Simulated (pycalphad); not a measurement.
All values are pycalphad results on the COST 507 light-alloy database (1999) (1 atm), not direct measurements. The database dates from 1999; later assessments differ in places, in temperatures and in the compounds included. Amounts are mole fractions of atoms. Kinetics are ignored, which matters at the lower temperatures.

Task: Give the equilibrium state of Al-6.85Li-1.44Mg (at.%) at 540 K.

Result: fcc, fraction 0.926, with 3.6 Li, 1.6 Mg at.%; ALLI, fraction 0.074, with 46.9 Li, 0.02 Mg at.%.

Task: Give the equilibrium state of Al-6.85Li-1.44Mg (at.%) at 380 K.

Result: fcc, fraction 0.867, with 0.76 Li, 1.5 Mg at.%; ALLI, fraction 0.130, with 47.5 Li, <0.01 Mg at.%; ALMG_BETA, fraction 0.003, with no Li, 38.9 Mg at.%.

Database names, with the compositions (at.%) that they take in these runs: ALLI: Al 52 Li 47; ALMG_BETA: Al 61 Mg 39. An entry "none" or "no" means that the model of the phase leaves that element out.
